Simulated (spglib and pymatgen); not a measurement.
```
CELL_PARAMETERS angstrom
      4.28930     0.00000     0.00000
     -2.14465     3.71464     0.00000
      0.00000     0.00000    24.63778
ATOMIC_POSITIONS crystal
  Ge 0.00000 0.00000 0.50000
  Sb 0.66667 0.33333 0.91890
  Sb 0.33333 0.66667 0.08110
  Sb 0.33333 0.66667 0.34975
  Sb 0.66667 0.33333 0.65025
  Te 0.33333 0.66667 0.84973
  Te 0.66667 0.33333 0.15027
  Te 0.00000 0.00000 0.71898
  Te 0.00000 0.00000 0.28102
  Te 0.66667 0.33333 0.43139
  Te 0.33333 0.66667 0.56861
  Te 0.00000 0.00000 0.00000
```

**Question.** Give the reciprocal lattice vectors (with 2π) and the volume of the Brillouin zone.

**Answer.** rows in 1/Å:
```
1.4649  0.8457  0.0000
0.0000  1.6915  0.0000
0.0000  0.0000  0.2550
```

Zone volume 0.6319 Å⁻³.

**Question.** How many irreducible k-points remain of a Γ-centred 9×9×2 mesh, with time reversal?

**Answer.** 24 of 162.

Structure: Materials Project mp-29641, relaxed with DFT. (spglib and pymatgen; tolerance 0.01 Å.)
